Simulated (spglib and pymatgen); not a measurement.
**SbPdSe in P2₁3**

Space group P2₁3 (No. 198); a = b = c = 6.389 Å, α = β = γ = 90.00°

```tsv
atom	site	symmetry	x	y	z
Sb	4a	.3.	0.1275	0.1275	0.1275
Pd	4a	.3.	0.7521	0.7521	0.7521
Se	4a	.3.	0.3672	0.3672	0.3672
```

In the conventional cell, repeated periodically, the Sb atom at (0.1275, 0.1275, 0.1275) of the first cell is replaced by Sc; no atom relaxes.

Q: Give the symmetry of the changed crystal and its independent sites.

A: Trigonal, point group 3 (order 3, from 12), Pearson symbol hR12. (No energy is implied.) Sites in one of the equivalent settings:

Space group R3, hexagonal axes (No. 146); a = b = 9.0360 Å, c = 11.0668 Å, α = β = 90.00°, γ = 120.00°

| atom | site | symmetry | x | y | z |
|---|---|---|---|---|---|
| Sb | 9b | 1 | 0.0817 | 0.6634 | 0.2908 |
| Sc | 3a | 3. | 0.0000 | 0.0000 | 0.1275 |
| Pd | 9b | 1 | 0.1653 | 0.3347 | 0.0826 |
| Pd | 3a | 3. | 0.0000 | 0.0000 | 0.7521 |
| Se | 3a | 3. | 0.0000 | 0.0000 | 0.3672 |
| Se | 9b | 1 | 0.4219 | 0.0781 | 0.2109 |

Structure: Materials Project mp-4368, relaxed with DFT. (spglib and pymatgen; tolerance 0.01 Å.)
